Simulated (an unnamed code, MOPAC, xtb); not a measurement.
Potential energy curve for SiC, triplet.

Levels: AM1, unrestricted, heats of formation (MOPAC); PM6, unrestricted, heats of formation (MOPAC); GFN1-xTB (xtb); MRCISD+Q = FIC MRCISD+Q on CASSCF(8,8)/cc-pVTZ, frozen core (unnamed code).

Energies relative to the lowest point of each curve near equilibrium, in kcal/mol; the last columns give the difference from MRCISD+Q:

```
R / Å   AM1   PM6  GFN1-xTB  MRCISD+Q  AM1 − MRCISD+Q  PM6 − MRCISD+Q  GFN1-xTB − MRCISD+Q
-----  ----  ----  --------  --------  --------------  --------------  -------------------
1.26   45.0  90.4     248.1     177.3          -132.3           -86.9                 70.8
1.36    6.1  53.3     113.7      91.5           -85.4           -38.2                 22.2
1.45    8.8  28.8      48.4      45.0           -36.2           -16.2                  3.4
1.55    0.2  11.0      13.0      16.1           -15.9            -5.0                 -3.1
1.61    0.0   4.8       3.6       6.8            -6.8            -2.0                 -3.1
1.68    2.7   0.8       0.0       1.3             1.4            -0.4                 -1.3
1.71    4.5   0.1       0.2       0.3             4.3            -0.2                 -0.1
1.75    7.4   0.0       1.8       0.0             7.4             0.0                  1.8
1.83   14.2   2.2       8.0       2.1            12.1             0.0                  5.9
1.89   19.8   5.5      14.7       5.5            14.3             0.1                  9.2
1.98   28.3  12.6      26.3      12.2            16.1             0.4                 14.1
2.13   42.4  27.3      44.1      25.6            16.9             1.8                 18.5
2.30   58.4     —      64.8         —               —               —                    —
2.58      —     —      98.1         —               —               —                    —
2.84      —     —     124.1         —               —               —                    —
3.06      —     —     142.0         —               —               —                    —
```

AM1 is furthest from MRCISD+Q at 1.26 (-132.3 kcal/mol, below); its mean absolute difference over the points is 29.1 kcal/mol.

PM6 is furthest from MRCISD+Q at 1.26 (-86.9 kcal/mol, below); its mean absolute difference over the points is 12.6 kcal/mol.

GFN1-xTB is furthest from MRCISD+Q at 1.26 (70.8 kcal/mol, above); its mean absolute difference over the points is 12.8 kcal/mol.

Dashes: no converged value, or the column stops at the first point that the program doubted or that broke a chosen test of continuity, which isn't proof of a fault.
